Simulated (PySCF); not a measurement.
Gas-phase reaction: 2 SiHCl + 2 Cl ⇌ SiCl3 + SiH2Cl

Energies from PySCF (xtb for GFN2), thermal terms from the rigid-rotor harmonic-oscillator model, ideal gas at 1 bar. † marks an energy on the PBE0/def2-TZVP geometry and frequencies; other levels use their own. MP2 and CCSD(T) freeze the core. 6-31G* has spherical d functions here. Open shells (unrestricted): Cl (multiplicity 2), SiCl3 (multiplicity 2), SiH2Cl (multiplicity 2); the rest are closed-shell singlets. GFN2 has no spin-polarisation term. Spin-orbit splitting is ignored; it lowers the true energy and changes the entropy of Cl. B3LYP is the form with VWN-RPA correlation. SiHCl, SiH2Cl: computed as isolated molecules; such fragments, hydroxides, amides, oligomers or adducts are transient or little studied in the gas. MP2 isn't extrapolated to the basis-set limit. CCSD(T) isn't extrapolated to the basis-set limit.

| level | ΔH°(298 K), kJ |
|---|---|
| B3LYP/6-31G* | … |
| B3LYP/def2-TZVP† | … |
| BLYP/def2-TZVP† | -606 |
| CCSD(T)/def2-SVP† | -577 |
| CCSD(T)/def2-TZVPP† | … |
| GFN2-xTB | -554 |
| HF/6-31G* | -514 |
| HF/def2-TZVP† | -560 |
| M06-2X/def2-TZVP† | -671 |
| MP2/def2-TZVPP† | … |
| ωB97M-V/def2-TZVP† | -648 |

Fill in the missing entries.


- B3LYP/6-31G*, ΔH°(298 K), kJ: -596
- B3LYP/def2-TZVP†, ΔH°(298 K), kJ: -624
- CCSD(T)/def2-TZVPP†, ΔH°(298 K), kJ: -629
- MP2/def2-TZVPP†, ΔH°(298 K), kJ: -698
